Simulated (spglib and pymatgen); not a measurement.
```
CELL_PARAMETERS angstrom
      6.40819    -1.89895     0.00000
      6.40819     1.89895     0.00000
     -2.83795     0.00000     8.04254
ATOMIC_POSITIONS crystal
  Nd 0.34070 0.34070 0.68077
  Nd 0.65930 0.65930 0.31923
  Nd 0.64263 0.64263 0.83395
  Nd 0.35737 0.35737 0.16605
  Cu 0.00000 0.00000 0.00000
  Cu 0.00000 0.00000 0.50000
  O  0.01027 0.01027 0.29108
  O  0.98973 0.98973 0.70892
  O  0.27515 0.27515 0.38473
  O  0.72485 0.72485 0.61527
  O  0.50000 0.50000 0.00000
  O  0.74794 0.74794 0.11991
  O  0.25206 0.25206 0.88009
```

Problem. Convert this structure to an XYZ file.

Solution. 
```xyz
13
Lattice="6.4082 -1.8989 0.0000 6.4082 1.8989 0.0000 -2.8380 0.0000 8.0425" Properties=species:S:1:pos:R:3 pbc="T T T"
Nd     2.4345     0.0000     5.4751
Nd     7.5439     0.0000     2.5674
Nd     5.8695     0.0000     6.7071
Nd     4.1089     0.0000     1.3355
Cu     0.0000     0.0000     0.0000
Cu    -1.4190     0.0000     4.0213
O     -0.6944     0.0000     2.3410
O     10.6729     0.0000     5.7015
O      2.4346     0.0000     3.0942
O      7.5438     0.0000     4.9483
O      6.4082     0.0000     0.0000
O      9.2456     0.0000     0.9644
O      0.7328     0.0000     7.0782
```

Structure: Materials Project mp-556595, relaxed with DFT. Worked out with spglib and pymatgen to 0.01 Å.
